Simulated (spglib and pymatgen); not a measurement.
CaIr$_{2}$ in Fd-3m

Space group Fd-3m, origin choice 1 (No. 227); a = b = c = 7.542 Å, α = β = γ = 90.00°

```csv
atom,site,symmetry,x,y,z
Ca,8a,-43m,0.0000,0.0000,0.0000
Ir,16d,.-3m,0.6250,0.6250,0.6250
```

How many optical modes are there at Γ, of which symmetry, and which show in IR and Raman spectra?

Point group m-3m, 6 atoms in the primitive cell, 18 modes. Γ = T2g + A2u + Eu + 3T1u + T2u. Acoustic: T1u. IR active: 2T1u. Raman active: T2g. Silent: A2u + Eu + T2u. (Labels as in phonopy's character tables, standard setting.)

Structure: Materials Project mp-570436, relaxed with DFT. (spglib and pymatgen; tolerance 0.01 Å.)
